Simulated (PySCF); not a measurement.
C$_{3}$H$_{12}$AlN, charge +1, doublet, geometry from GFN2-xTB (such geometries of metal compounds can be far from the true shape) (a state made from the parent by changing its charge; the spin is typed, not shown lowest). Base run: HF/6-31G in PySCF.

PySCF was given this input:
```python
from pyscf import gto, scf, solvent

mol = gto.Mole()
mol.atom = '''
    Al   -0.14132784    0.06985167    0.11841493
    C     0.05504161    2.06192096   -0.14396462
    H     1.05229911    2.39927569    0.14266733
    H    -0.67562037    2.56102268    0.49330567
    H    -0.14131479    2.34118420   -1.18026583
    C     0.43906235   -0.64894183    1.91347124
    H     1.41191490   -0.24652298    2.19996897
    H     0.48293595   -1.73911617    1.90432640
    H    -0.29627160   -0.33838029    2.65638334
    C    -1.79416486   -0.77042042   -0.68021929
    H    -2.65763828   -0.42873701   -0.10859968
    H    -1.74771222   -1.85884724   -0.61994327
    H    -1.92533580   -0.46735114   -1.72013841
    N     1.33011152   -0.65741131   -1.11446597
    H     1.36215049   -1.67887680   -1.11887266
    H     2.26065080   -0.33866931   -0.83708922
    H     1.20078840   -0.36652646   -2.08559892
'''
mol.basis = '6-31g'
mol.charge = 1
mol.spin = 1
mol.verbose = 4
mol.build()

mf = scf.UHF(mol)
mf.kernel()
```

Each row names what was changed in the base input (with any setting that the change needs).

| change | ΔE vs base (kcal/mol) |
|---|---|
| base | 0.000 |
| model = IEF-PCM; solvent = 2-propanol; r_probe = 0.5 | -48.39 |
| model = IEF-PCM; solvent = 2-propanol; vdw_scale = 1.4 | -53.49 |
| model = C-PCM; solvent = 2-propanol | -57.28 |
| model = IEF-PCM; solvent = 2-propanol; vdw_scale = 1.1 | -62.45 |
| model = ddCOSMO; solvent = 2-propanol | -51.61 |
| model = SS(V)PE; solvent = 2-propanol | -51.12 |
| model = IEF-PCM; solvent = 2-propanol; lebedev_order = 41 | -61.96 |
| model = IEF-PCM; solvent = 2-propanol; lebedev_order = 11 | -61.68 |
| model = COSMO; solvent = 2-propanol | -55.75 |
| model = IEF-PCM; solvent = acetonitrile | -63.7 |
| model = IEF-PCM; solvent = 2-propanol | -61.94 |

The base is the gas phase, so ΔE is the electrostatic part of solvation at a fixed geometry, without cavity and dispersion terms.

Open shells are given as the SCF converged; they aren't shown to be the lowest states, and a large step between rows can be another state.
